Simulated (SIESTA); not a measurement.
SIESTA 5.4.2, DFT, PBE, numerical atomic orbitals DZP, PseudoDojo PBE standard norm-conserving (rewritten from UPF to PSML): Rb4CuSi2O7, supercell, atoms displaced (from the phase in space group 2, mp-557618) (O7Si2CuRb4), 14 atoms, spin-polarised from a ferromagnetic start (1 μB on Cu). Basis and mesh were picked for this test and aren't claimed converged.

```yaml
cell: 6.37, 7.22, 7.30 Å; 114.5, 100.2, 108.1°
distance_to_the_nearest_atom: 1.62 to 2.90 Å
task: scf
k mesh: 4×4×4
PAO.BasisSize: DZP
PAO.EnergyShift: 0.01 Ry
ElectronicTemperature: 300 K
MaxSCFIterations: 200
SCF.Mixer.Method: Pulay
SCF.Mixer.Weight: 0.25
SCF.Mixer.History: 6
SCF.DM.Tolerance: 0.0001
spin: polarized
Diag.ParallelOverK: true
SolutionMethod: diagon (default)
Diag.Algorithm: Divide-and-Conquer (default)
SCF.Mix: Hamiltonian (default)
SCF.H.Tolerance: 0.001 eV (default)
SCF.Mixer.Variant: stable (default)
k-points (for each spin) (reference run): 44
basis orbitals (reference run): 172
electrons (reference run): 105
real-space mesh (reference run): 108×120×120
```

```xyz
14
Lattice="6.3732 0.0000 0.0000 -2.2455 6.8618 0.0000 -1.2960 -3.6133 6.2041" Properties=species:S:1:pos:R:3 pbc="T T T"
O      2.1691     0.8355     1.4816
O      0.6594     2.4123     4.7704
O      2.8635     2.9672     3.4993
O     -0.0544     0.2775     2.6659
O      3.7878    -1.7671     4.7406
O     -0.9100     5.0056     1.3857
O     -1.2289    -3.6014     6.1876
Si     0.8821    -0.2932     1.3654
Si     1.9152     3.5190     4.8160
Cu     1.4198     1.5818     3.0337
Rb     0.9243    -2.1217     4.4152
Rb     1.8993     5.2633     1.7556
Rb     4.6206     2.3534     1.3785
Rb    -1.8243     0.9541     4.8040
```
Starting moments (μB, in the order of the record's atoms O O O O O O O Si Si Cu Rb Rb Rb Rb): 0.0 0.0 0.0 0.0 0.0 0.0 0.0 0.0 0.0 1.0 0.0 0.0 0.0 0.0.

The reference run has MeshCutoff = 1000 Ry; it is not itself proven converged. Single runs; times are not shown.

Settings tried, all else as in the reference:
- MeshCutoff = 150 Ry
- MeshCutoff = 300 Ry
- MeshCutoff = 600 Ry
- MeshCutoff = 400 Ry

### Question
Sort the settings: which keep to the reference within 1.0 meV/atom in energy, 10 meV/Å in forces (largest component), 0.050 GPa in pressure, 0.020 μB in site moments, and which don't?

### Answer
Within it: MeshCutoff = 600 Ry; MeshCutoff = 400 Ry. At the edge, too close to call: MeshCutoff = 300 Ry. Outside: MeshCutoff = 150 Ry.

| setting | mesh | energy against the reference | difference in forces (largest component) | difference in pressure | difference in site moments |
|---|---|---|---|---|---|
| the reference | 108×120×120 | — | — | — | — |
| MeshCutoff = 600 Ry | 90×90×96 | +0.19 meV/atom | 3.9 meV/Å | 0.0057 GPa | under 0.001 μB |
| MeshCutoff = 400 Ry | 72×72×80 | +0.64 meV/atom | 4.5 meV/Å | 0.011 GPa | under 0.001 μB |
| MeshCutoff = 300 Ry | 60×64×72 | +1.1 meV/atom | 8.5 meV/Å | 0.011 GPa | under 0.001 μB |
| MeshCutoff = 150 Ry | 48×48×48 | −2.0 meV/atom | 80 meV/Å | 0.12 GPa | under 0.001 μB |

Total energies are compared here; the mesh comes in steps, so neighbouring cutoffs can share one. The tolerance is a choice made for this comparison.
